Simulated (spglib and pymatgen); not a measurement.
```cif
data_I24La24Si8
_chemical_formula_sum 'La24 Si8 I24'
_space_group_name_H-M_alt 'I4132'
_space_group_IT_number 214
_space_group_name_Hall 'I 4bd 2c 3'
_cell_length_a 12.72456
_cell_length_b 12.72456
_cell_length_c 12.72456
_cell_angle_alpha 90.000
_cell_angle_beta 90.000
_cell_angle_gamma 90.000
loop_
_atom_site_label
_atom_site_type_symbol
_atom_site_symmetry_multiplicity
_atom_site_Wyckoff_symbol
_atom_site_fract_x
_atom_site_fract_y
_atom_site_fract_z
_atom_site_occupancy
La1 La 24 g 0.10936 0.35936 0.12500 1
Si1 Si 8 a 0.12500 0.12500 0.12500 1
I1 I 24 h 0.11641 0.13359 0.62500 1
```

Compute the powder pattern for Cu Kα radiation (λ = 1.54184 Å).

Simulated powder pattern, Cu Kα, λ = 1.54184 Å (kinematic, ideal powder, no thermal factors, no anomalous dispersion; the 30 strongest lines at most, above 1 %, up to 2θ = 90°):

| 2θ (°) | d (Å) | I/Imax (%) | hkl |
|---|---|---|---|
| 9.83 | 8.998 | 3.9 | (110) |
| 17.07 | 5.195 | 11 | (211) |
| 26.20 | 3.401 | 37 | (321) |
| 28.05 | 3.181 | 100 | (400) |
| 33.02 | 2.713 | 21 | (332) |
| 40.09 | 2.249 | 71 | (440) |
| 43.86 | 2.064 | 3.3 | (532)+(611) |
| 48.52 | 1.876 | 4.6 | (631) |
| 49.64 | 1.837 | 24 | (444) |
| 52.87 | 1.732 | 17 | (721)+(633) |
| 56.99 | 1.616 | 14 | (732)+(651) |
| 57.98 | 1.591 | 10 | (800) |
| 64.70 | 1.441 | 3.6 | (752) |
| 65.62 | 1.423 | 27 | (840) |
| 68.37 | 1.372 | 5.2 | (761)+(655) |
| 71.94 | 1.312 | 5.3 | (763)+(932) |
| 72.83 | 1.299 | 18 | (844) |
| 75.45 | 1.260 | 3.8 | (772)+(10 1 1) |
| 78.90 | 1.213 | 3.8 | (952)+(765) |
| 85.70 | 1.134 | 5.1 | (11 2 1)+(10 5 1) |
| 86.54 | 1.125 | 5.3 | (880) |
| 89.07 | 1.099 | 8.2 | (11 3 2)+(776) |

Structure: Materials Project mp-1211402, relaxed with DFT. Analysis: spglib and pymatgen, 0.01 Å.
